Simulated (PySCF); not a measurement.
Gas-phase reaction: InH₂Cl + Cl ⇌ InCl₂ + 2 H

Energies from PySCF, thermal terms from the rigid-rotor harmonic-oscillator model, ideal gas at 1 bar. † marks an energy on the PBE0/def2-TZVP geometry and frequencies. Open shells (unrestricted): Cl (multiplicity 2), InCl₂ (multiplicity 2), H (multiplicity 2); the rest are closed-shell singlets. Spin-orbit splitting is ignored; it lowers the true energy and changes the entropy of Cl. B3LYP is the form with VWN-RPA correlation. In: scalar-relativistic def2 core potential, no spin-orbit coupling. InH₂Cl, InCl₂: computed as isolated molecules; such fragments, hydroxides, amides, oligomers or adducts are transient or little studied in the gas.

PBE0/def2-SVP† gives ΔH°(298 K) = 161 kJ.

**Question.** What do ωB97M-V/def2-TZVP†, B3LYP/def2-TZVP†, PBE/def2-TZVP† give?

**Answer.** ωB97M-V/def2-TZVP†: 187 kJ; B3LYP/def2-TZVP†: 188 kJ; PBE/def2-TZVP†: 150 kJ. For scale, ΔH°(298 K) is 161 kJ at this level, 187 kJ at ωB97M-V/def2-TZVP†, and runs from 130 to 210 kJ over the 18 levels computed.
